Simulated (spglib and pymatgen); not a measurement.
```yaml
crystal:
  lattice:
    - [-2.28662, 2.28662, 8.91919]
    - [2.28662, -2.28662, 8.91919]
    - [2.28662, 2.28662, -8.91919]
  atoms:
    - { symbol: Sm, position: [0.32096, 0.32096, 0.00000] }
    - { symbol: Sm, position: [0.67904, 0.67904, 0.00000] }
    - { symbol: Sm, position: [0.50000, 0.00000, 0.50000] }
    - { symbol: Sm, position: [0.00000, 0.50000, 0.50000] }
    - { symbol: Bi, position: [0.13886, 0.13886, 0.00000] }
    - { symbol: Bi, position: [0.86114, 0.86114, 0.00000] }
```

Task: Give it as an XYZ file.

Result: 
```xyz
6
Lattice="-2.2866 2.2866 8.9192 2.2866 -2.2866 8.9192 2.2866 2.2866 -8.9192" Properties=species:S:1:pos:R:3 pbc="T T T"
Sm     0.0000     0.0000     5.7254
Sm     0.0000     0.0000    12.1130
Sm     0.0000     2.2866     0.0000
Sm     2.2866     0.0000     0.0000
Bi     0.0000     0.0000     2.4770
Bi     0.0000     0.0000    15.3613
```

Structure: Materials Project mp-1206229, relaxed with DFT. By spglib and pymatgen, symprec 0.01 Å.
